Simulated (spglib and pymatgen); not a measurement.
**Mn2SnS4 in Cmmm**

Space group Cmmm (No. 65); a = 7.353 Å, b = 10.414 Å, c = 3.680 Å, α = β = γ = 90.00°

| atom | site | symmetry | x | y | z |
|---|---|---|---|---|---|
| Mn | 4f | ..2/m | 0.2500 | 0.2500 | 0.5000 |
| Sn | 2a | mmm | 0.0000 | 0.0000 | 0.0000 |
| S | 4i | m2m | 0.0000 | 0.2478 | 0.0000 |
| S | 4h | 2mm | 0.2509 | 0.5000 | 0.5000 |

The cell is strained by +2 % along [010]; perpendicular directions and fractional coordinates are kept.

Q: What space group results, and how do the sites split?

A: Orthorhombic, point group mmm (order 8, from 8), Pearson symbol oS14. Geometry alone; nothing is said of energy. Sites in one of the equivalent settings:

Space group Cmmm (No. 65); a = 7.3528 Å, b = 10.6225 Å, c = 3.6796 Å, α = β = γ = 90.00°

```tsv
atom	site	symmetry	x	y	z
Mn	4f	..2/m	0.2500	0.2500	0.5000
Sn	2a	mmm	0.0000	0.0000	0.0000
S	4i	m2m	0.0000	0.2478	0.0000
S	4h	2mm	0.2509	0.5000	0.5000
```

The structure is the DFT-relaxed one (GGA, GGA+U or r2SCAN) of Materials Project entry mp-21139. Analysis: spglib and pymatgen, 0.01 Å.
